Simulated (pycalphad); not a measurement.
An equivalent pycalphad script:

```python
from pycalphad import Database, equilibrium, calculate, variables as v
import numpy as np
db = Database('COST507.tdb')
comps = ['CU', 'NI', 'VA']
phases = ['FCC_A1', 'LIQUID']
eq = equilibrium(db, comps, phases, {v.X('NI'): 0.0138, v.T: np.arange(1950, 499, -75), v.P: 101325, v.N: 1}, output=['HM', 'SM'])
```

Source of the numbers: pycalphad with the COST 507 light-alloy database (1999); pressure 1 atm. These are 1990s assessments: newer ones move some temperatures and phases. Amounts are mole fractions of atoms. Kinetics are ignored, which matters at the lower temperatures.

Results at three of the temperatures:

```
T = 1275.00 K, P = 101325 Pa, N = 1 mol of atoms
G = -65847 J/mol, H = 26977 J/mol, S = 72.80 J/(mol K)  (SER reference)
chemical potentials (J/mol): Cu -65393, Ni -98279
phase             fraction      x(Cu)      x(Ni)
FCC_A1              1.0000     0.9862     0.0138
```

```
T = 900.00 K, P = 101325 Pa, N = 1 mol of atoms
G = -40339 J/mol, H = 16130 J/mol, S = 62.74 J/(mol K)  (SER reference)
chemical potentials (J/mol): Cu -40056, Ni -60586
phase             fraction      x(Cu)      x(Ni)
FCC_A1              1.0000     0.9862     0.0138
```

```
T = 750.00 K, P = 101325 Pa, N = 1 mol of atoms
G = -31298 J/mol, H = 11953 J/mol, S = 57.67 J/(mol K)  (SER reference)
chemical potentials (J/mol): Cu -31081, Ni -46793
phase             fraction      x(Cu)      x(Ni)
FCC_A1              1.0000     0.9862     0.0138
```

Changes of the phase set, refined by bisection:

```
T (°C)  phases above  phases below
------  ------------  ------------
1093.1        liquid  fcc + liquid
1090.1  fcc + liquid           fcc
```

FCC_A1 is fcc.
